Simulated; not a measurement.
Several starts with the same atoms were relaxed. Al(Me)2(OH2). Multiplicity 2 throughout.

Start A:

```xyz
12

Al     0.4086     0.7318     0.5767
C      1.6944     0.0286    -0.8509
H      1.6646    -1.0633    -0.9663
H      2.7233     0.2632    -0.5517
H      1.5717     0.4502    -1.8569
C     -0.8054    -0.6279     1.5219
H     -1.1417    -1.4691     0.9001
H     -1.7112    -0.1694     1.9412
H     -0.2860    -1.0796     2.3729
O     -1.1128     1.0778    -0.7946
H     -1.0346     1.1379    -1.7518
H     -1.9707     0.7198    -0.5406
```
Charge 0, spin multiplicity 2.

Method: PBE0/def2-TZVP, unrestricted.

```
                                                            start  first stationary point  final structure  point group; torsions C2-Al1-C6-H7, C2-Al1-O10-H11 (°)  ΔE (kcal/mol)
-  --------------------------------------------------------------  ----------------------  ---------------  ------------------------------------------------------  -------------
A                         reference geometry (rough xTB geometry)                 minimum       same bonds                                             Cs; -40, -1            0.4
B    torsions set: C2-Al1-C6-H7 = 0 deg, C2-Al1-O10-H11 = 120 deg                 minimum       same bonds                                            C1; -48, 148            0.0
C  torsions set: C2-Al1-C6-H7 = -60 deg, C2-Al1-O10-H11 = 120 deg                 minimum       same bonds                                            C1; -48, 148            0.0
D                           flat 2D drawing taken as the geometry                 minimum       same bonds                                           C1; 171, -148            0.0
E    torsions set: C2-Al1-C6-H7 = -60 deg, C2-Al1-O10-H11 = 0 deg                 minimum       same bonds                                             Cs; -40, -3            0.4
F   torsions set: C2-Al1-C6-H7 = 90 deg, C2-Al1-O10-H11 = 180 deg                 minimum       same bonds                                            C1; 75, -146            0.0
G      torsions set: C2-Al1-C6-H7 = 0 deg, C2-Al1-O10-H11 = 0 deg                 minimum       same bonds                                             Cs; -40, -1            0.4
```

ΔE is the electronic energy of the final structure above the lowest one found. Bonds are judged by distance (1.2 times the sum of covalent radii, 1.32 for bridging hydrogen, 1.5 where pieces are held stiffly; atoms across a flat four-ring of two O, N, S or halogen bridges, and doubly bridged s-block atoms, are not joined). A few starts can't show that the lowest structure is among them.
D: The run left the plane of its flat start without a push: numerical noise or an electronic solution of lower symmetry broke it.
